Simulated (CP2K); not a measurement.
CP2K 2026.2, DFT, PBE, Gaussian and plane waves, DZVP-MOLOPT bases, GTH-PBE potentials: In2Se3, atoms displaced (from the phase in space group 2, mp-1017565) (Se3In2), 5 atoms. Basis and mesh were picked for this test and aren't claimed converged.

```
Property                                                                      Result
--------------------------------  --------------------------------------------------
cell                                             3.98, 3.98, 9.86 Å; 89.8, 89.9, 60°
distance to the nearest atom                                          2.61 to 2.94 Å
task                                                                             scf
basis                             Se=DZVP-MOLOPT-SR-GTH-q6 In=DZVP-MOLOPT-SR-GTH-q13
GLOBAL/RUN_TYPE                                                         ENERGY_FORCE
GLOBAL/PRINT_LEVEL                                                               LOW
QS/METHOD                                                                        GPW
QS/EPS_DEFAULT                                                                 1e-12
MGRID/CUTOFF                                                                  400 Ry
SCF/SCF_GUESS                                                                 ATOMIC
SCF/EPS_SCF                                                                    1e-06
SCF/MAX_SCF                                                                      150
SCF/DIAGONALIZATION/ALGORITHM                                               STANDARD
SCF/MIXING/METHOD                                                     BROYDEN_MIXING
SCF/MIXING/ALPHA                                                                 0.4
SCF/MIXING/NBUFFER                                                                 8
SCF/ADDED_MOS                                                                      6
SCF/SMEAR/METHOD                                                         FERMI_DIRAC
SCF/SMEAR/ELECTRONIC_TEMPERATURE                                             [K] 300
KPOINTS/SCHEME                                                  MONKHORST-PACK 4 4 2
KPOINTS/GAMMA_CENTERED                                                             T
GLOBAL/PREFERRED_DIAG_LIBRARY                                         ELPA (default)
SCF/MIXING/BETA                                                        0.5 (default)
MGRID/NGRIDS                                                             4 (default)
basis functions                                                                   89
```

```xyz
5
Lattice="3.9754 0.0000 0.0000 1.9861 3.4440 0.0000 0.0164 0.0283 9.8641" Properties=species:S:1:pos:R:3 pbc="T T T"
Se     0.0298     0.0498     0.0161
Se     2.0341     1.1260     3.2033
Se     3.9459     2.3413     6.6563
In     2.0188     1.1658     7.9808
In     4.0025     2.3287     1.8686
```

Differences are taken against the run with MGRID/REL_CUTOFF = 60 Ry; no run here is proven converged. One run each, on a shared machine, so no times are given.

Settings tried, all else as in the reference:
- MGRID/REL_CUTOFF = 40 Ry
- MGRID/REL_CUTOFF = 50 Ry
- MGRID/REL_CUTOFF = 30 Ry

**Question.** Which settings reproduce the reference to 1.0 meV/atom in energy, 10 meV/Å in forces (largest component)?

**Answer.** Within it: MGRID/REL_CUTOFF = 50 Ry; MGRID/REL_CUTOFF = 40 Ry. Outside: MGRID/REL_CUTOFF = 30 Ry.

| setting | energy against the reference | difference in forces (largest component) |
|---|---|---|
| MGRID/REL_CUTOFF = 50 Ry | −0.0012 meV/atom | 0.0083 meV/Å |
| MGRID/REL_CUTOFF = 40 Ry | +0.010 meV/atom | 0.24 meV/Å |
| MGRID/REL_CUTOFF = 30 Ry | −1.6 meV/atom | 20 meV/Å |

Total energies are compared; such shifts often cancel in part in energy differences. The tolerance is a choice made for this comparison.
